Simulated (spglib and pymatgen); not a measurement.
**Tb2Sb5 in P2₁/m**

Space group P2₁/m (No. 11); a = 13.2358 Å, b = 4.2224 Å, c = 14.8701 Å, α = 90.00°, β = 102.51°, γ = 90.00°

| atom | site | symmetry | x | y | z |
|---|---|---|---|---|---|
| Tb | 2e | m | 0.6622 | 0.2500 | 0.1449 |
| Tb | 2e | m | 0.0482 | 0.7500 | 0.3648 |
| Tb | 2e | m | 0.6694 | 0.2500 | 0.4219 |
| Tb | 2e | m | 0.3932 | 0.2500 | 0.2287 |
| Sb | 2e | m | 0.1527 | 0.2500 | 0.8221 |
| Sb | 2e | m | 0.8616 | 0.2500 | 0.3241 |
| Sb | 2e | m | 0.1435 | 0.2500 | 0.5201 |
| Sb | 2e | m | 0.2818 | 0.7500 | 0.0594 |
| Sb | 2e | m | 0.1403 | 0.2500 | 0.2232 |
| Sb | 2e | m | 0.4234 | 0.2500 | 0.4471 |
| Sb | 2e | m | 0.2891 | 0.7500 | 0.3514 |
| Sb | 2e | m | 0.4198 | 0.2500 | 0.0251 |
| Sb | 2e | m | 0.4247 | 0.2500 | 0.7349 |
| Sb | 2e | m | 0.0295 | 0.7500 | 0.1064 |

Q: What layers does a cut along (010) meet, and what is the surface unit cell?

A: Surface mesh 13.236 Å × 14.870 Å, angle 102.5°, area 192.15 Å². The stacking repeats (up to a lateral shift) every 4.222 Å. Layers (atoms within 0.1 Å grouped), per mesh:

| layer | height (Å) | atoms | gap to next (Å) |
|---|---|---|---|
| 1 | 0.00 | Sb10 Tb4 | 2.11 |
| 2 | 2.11 | Sb10 Tb4 | 2.11 |

Structure: Materials Project mp-641945, relaxed with DFT. (spglib and pymatgen; tolerance 0.01 Å.)
